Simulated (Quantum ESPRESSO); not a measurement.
**How far to go with shifted k-point meshes: Li₂Se (I4mm, 3 atoms in the cell)**

```xyz
3
Lattice="0.0000 2.9850 2.9850 2.9850 0.0000 2.9850 2.9850 2.9850 0.0000" Properties=species:S:1:pos:R:3 pbc="T T T"
Li     1.4925     1.4925     1.4925
Li     4.4775     4.4775     4.4775
Se     0.0000     0.0000     0.0500
```

Level of theory: LDA (PZ), GBRV 1.5 ultrasoft (LDA) pseudopotentials (plane waves; Quantum ESPRESSO 7.5).

Base settings: ecutwfc = 40 Ry; ecutrho = 200 Ry; occupations = smearing; smearing = fermi-dirac; degauss = 0.000734986 Ry; potentials = {Li: li_lda_v1.4.uspp.F.UPF, Se: se_lda_v1.uspp.F.UPF}; K_POINTS = automatic 7 7 7 0 0 0; conv_thr = 1e-10 Ry; mixing_beta = 0.7.

Shifted meshes do not hold Γ, so a gap read on them misses any band edge there.

Only quantities that move along the ladder and can be compared are tabulated.

The count of work is k-points × plane waves × bands × iterations; it is no time. Core times come from one kind of shared machine, to one figure; runs under 30 s give none.

The starting cell has typed, rounded lattice constants, without a prior relaxation at this level. Its lattice was rescaled by up to half a per cent. One atom was moved a little off its site on purpose.

```tsv
K_POINTS	free energy less the last step's (meV/atom)	gap on the mesh (eV)	count of work / last	core time / last (rough)
automatic 2 2 2 1 1 1	4.42	4.566	0.0012	–
automatic 3 3 3 1 1 1	0.14	3.743	0.0041	–
automatic 4 4 4 1 1 1	0.01	3.366	0.0082	–
automatic 5 5 5 1 1 1	0.00	3.172	0.016	–
automatic 6 6 6 1 1 1	0.00	3.060	0.026	–
automatic 7 7 7 1 1 1	0.00	2.990	0.041	0.04
automatic 8 8 8 1 1 1	0.00	2.944	0.059	0.06
automatic 9 9 9 1 1 1	0.00	2.912	0.084	0.08
automatic 10 10 10 1 1 1	0.00	2.889	0.11	0.1
automatic 11 11 11 1 1 1	0.00	2.872	0.15	0.1
automatic 12 12 12 1 1 1	0.00	2.858	0.19	0.2
automatic 14 14 14 1 1 1	0.00	2.840	0.30	0.3
automatic 15 15 15 1 1 1	0.00	2.833	0.37	0.4
automatic 17 17 17 1 1 1	0.00	2.823	0.54	0.5
automatic 19 19 19 1 1 1	0.00	2.816	0.74	0.7
automatic 21 21 21 1 1 1	0.00	2.811	1.0	1
```

Coarsest K_POINTS that holds the free energy within 2 meV/atom of the last step, with all finer ones: automatic 3 3 3 1 1 1, at 0.0041 of the last step's count of work; the step before is off by 4.4 meV/atom.
